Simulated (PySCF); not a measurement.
Gas-phase reaction: Ga2O + 2 OH = 2 GaH + 3 O

Computed with PySCF (xtb for GFN2) and rigid-rotor harmonic-oscillator thermochemistry at 1 bar. † marks an energy on the PBE0/def2-TZVP geometry and frequencies; other levels use their own. CCSD(T) freezes the core. Open shells (unrestricted): OH (multiplicity 2), O (multiplicity 3); the rest are closed-shell singlets. GFN2 has no spin-polarisation term. Spin-orbit splitting is ignored; it lowers the true energy and changes the entropy of OH, O. Ga: all electrons, no relativistic terms. GaH: computed as isolated molecules; such fragments, hydroxides, amides, oligomers or adducts are transient or little studied in the gas. CCSD(T) isn't extrapolated to the basis-set limit.

```
level                ΔH°(298 K), kJ
-------------------  --------------
CCSD(T)/def2-TZVPP†      (withheld)
GFN2-xTB                       2014
HF/def2-TZVP†                   700
PBE0/def2-QZVP†          (withheld)
PBE0/def2-SVP†                 1153
ωB97X-V/def2-TZVP†       (withheld)
```

Problem. Some entries are withheld; supply them.

Solution. 
- CCSD(T)/def2-TZVPP†, ΔH°(298 K), kJ: 1146
- PBE0/def2-QZVP†, ΔH°(298 K), kJ: 1178
- ωB97X-V/def2-TZVP†, ΔH°(298 K), kJ: 1178
